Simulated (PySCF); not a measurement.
Gas-phase reaction: 2 GeCl3 ⇌ 2 GeCl2 + Cl2

Computed with PySCF and rigid-rotor harmonic-oscillator thermochemistry at 1 bar. † marks an energy on the PBE0/def2-TZVP geometry and frequencies; other levels use their own. MP2 freezes the core. 6-31G* has spherical d functions here. Open shells (unrestricted): GeCl3 (multiplicity 2); the rest are closed-shell singlets. Ge: all electrons, no relativistic terms. GeCl3: computed as isolated molecules; such fragments, hydroxides, amides, oligomers or adducts are transient or little studied in the gas. MP2 isn't extrapolated to the basis-set limit; its ΔH°(298 K) is 226.6 kJ in def2-SVP and 205.8 kJ in def2-TZVPP. The harmonic model lacks anharmonicity and excited electronic states, which grow with temperature; levels with a mode under 35 cm⁻¹ are left out.

ΔH° and ΔS° at 298 K: HF/6-31G* 232 kJ, 147 J/K; MP2/def2-TZVPP† 206 kJ, 141 J/K; PBE/def2-SVP 169 kJ, 138 J/K; PBE0/def2-SVP† 197 kJ, 141 J/K; ωB97M-V/def2-TZVP† 158 kJ, 141 J/K.

With the heat capacities included, give log10 K (1 bar) at 500, 1200, 1800, 2000, 2500 K from HF/6-31G*, MP2/def2-TZVPP†, PBE/def2-SVP, PBE0/def2-SVP†, ωB97M-V/def2-TZVP†.


| T (K) | HF/6-31G* | MP2/def2-TZVPP† | PBE/def2-SVP | PBE0/def2-SVP† | ωB97M-V/def2-TZVP† |
|---|---|---|---|---|---|
| 500 | -16.6 | -14.2 | -10.5 | -13.2 | -9.1 |
| 1200 | -2.8 | -2.0 | -0.5 | -1.5 | 0.2 |
| 1800 | 0.4 | 0.8 | 1.7 | 1.1 | 2.2 |
| 2000 | 1.0 | 1.4 | 2.1 | 1.6 | 2.6 |
| 2500 | 2.1 | 2.3 | 2.9 | 2.5 | 3.3 |
